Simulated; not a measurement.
Input for the program: R-RI-MP2/aug-cc-pV(T+d)Z on CH2O2 (SMILES O=CO) with ghost functions, monomers drawn apart or pushed together. Files ending in .json are basis or fitting sets from the Basis Set Exchange.

Input for the program:
```yaml
crystal:
  periodic: [false, false, false]
  atoms:
    - {symbol: O, position_ang: [-0.21857954, -0.76383615, 3.20951340]}
    - {symbol: C, position_ang: [-0.01707348, 0.36240836, 3.56743761]}
    - {symbol: O, position_ang: [0.10735895, 0.75155560, 4.84580582]}
    - {symbol: H, position_ang: [0.09218224, 1.22258702, 2.89668366]}
    - {symbol: H, position_ang: [0.00503734, -0.03524674, 5.40715888]}
basis:
  gaussian:
    orbitals: aug-cc-pV_T+d_Z.json
    fitting: {mean_field: def2-universal-JKFIT, correlation: aug-cc-pVTZ-RIFIT.json}
    ghost_atoms:
      - {symbol: P, position_ang: [-0.24574023, -0.09857167, 0.36338378]}
      - {symbol: H, position_ang: [0.62911160, -1.20414903, 0.49038457]}
      - {symbol: H, position_ang: [-1.41156974, -0.86927398, 0.58844058]}
      - {symbol: H, position_ang: [-0.33038640, -0.20011901, -1.05035054]}
magnetization: {spin_polarized: false}
correlation: {method: mp2, electrons: outside_noble_gas}
scf: {lower_state_search: off}
```

Give the final energy of this run.

-189.4868 hartree.
